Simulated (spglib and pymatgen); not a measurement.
CrF₆ structure problem

A powder of CrF6 is trigonal.

Simulated powder pattern, Ag Kα, λ = 0.560885 Å (kinematic, ideal powder, no thermal factors, no anomalous dispersion; the 18 strongest lines at most, above 1 %, up to 2θ = 30°):

```csv
2θ (°),I/Imax (%)
7.36,43
8.11,100
9.16,67
12.51,15
14.53,8.0
15.31,84
18.38,9.8
19.82,8.2
19.98,37
20.69,6.5
21.13,8.4
22.82,9.4
23.33,19
24.00,8.5
24.49,6.9
26.03,14
28.02,6.3
28.24,6.1
```

### Question
Assign Miller indices and find the cell.

### Answer
Centring R, a = 4.8048 Å, b = 4.8048 Å, c = 13.1077 Å, α = 90.00°, β = 90.00°, γ = 120.00°. Lines: 7.36° (0003), 8.11° (1 0 -1 1), 9.16° (0 1 -1 2), 12.51° (1 0 -1 4), 14.53° (0 1 -1 5), 15.31° (2 -1 -1 3)+(1 1 -2 3), 18.38° (0 2 -2 4), 19.82° (2 0 -2 5), 19.98° (2 -1 -1 6)+(1 1 -2 6), 20.69° (3 -1 -2 1)+(2 1 -3 1), 21.13° (3 -2 -1 2)+(1 2 -3 2), 22.82° (3 -1 -2 4)+(2 1 -3 4), 23.33° (3 0 -3 0), 24.00° (3 -2 -1 5)+(1 2 -3 5), 24.49° (0 3 -3 3)+(3 0 -3 3), 26.03° (1 1 -2 9)+(2 -1 -1 9), 28.02° (2 2 -4 3)+(4 -2 -2 3), 28.24° (1 3 -4 1)+(4 -3 -1 1). The structure behind the pattern has space group R-3, hexagonal axes (No. 148); the lines alone need not fix it.

The structure is the DFT-relaxed one (GGA, GGA+U or r2SCAN) of Materials Project entry mp-1391848. (spglib and pymatgen; tolerance 0.01 Å.)
